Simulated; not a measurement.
A run for the program: R-wB97X-V/def2-TZVPP on C2H6Ge (SMILES [CH3][Ge][CH3]), a point of a torsion scan.

Input for the program:
```yaml
crystal:
  periodic: [false, false, false]
  atoms:
    - {symbol: C, position_ang: [1.51632339, -0.10414727, 0.01772968]}
    - {symbol: Ge, position_ang: [0.21683278, 0.96109444, -1.13237081]}
    - {symbol: C, position_ang: [0.02090668, -0.45805817, -2.57292966]}
    - {symbol: H, position_ang: [1.76416929, -1.08362542, -0.38558615]}
    - {symbol: H, position_ang: [2.44403465, 0.45520007, 0.14447899]}
    - {symbol: H, position_ang: [1.10076095, -0.24360129, 1.01641883]}
    - {symbol: H, position_ang: [0.99290711, -0.68841955, -3.00852228]}
    - {symbol: H, position_ang: [-0.64623083, -0.15547094, -3.37922770]}
    - {symbol: H, position_ang: [-0.37056336, -1.37847867, -2.14009448]}
basis:
  gaussian:
    orbitals: def2-TZVPP
hamiltonian:
  xc: {name: wB97X-V}
scf: {lower_state_search: off}
```

The head of its log:

```
WARN dft: RAYON_NUM_THREADS=1 ignored (pool sized by the plan → 1); use --threads N
Functional definition: wB97X-V
these checks for a lower state are left out or cut short: stability, starts, cluster_reference, orbital_swaps, neighbouring_geometries, increment
integrals: 0.13 GiB planned
1103 factors; their error is unknown
integrals: 0.17 GiB planned
264 factors; integrals over basis functions are off by at most 7.6e-6 eV
mean field: 1.16 GiB planned
mean field evaluation 1: about -58677.9634 eV, gradient 5.3e1 eV
mean field evaluation 2: about -58680.0403 eV, gradient 4.4e1 eV
```

**Question.** Predict the final total energy.

**Answer.** -2156.6072 hartree.
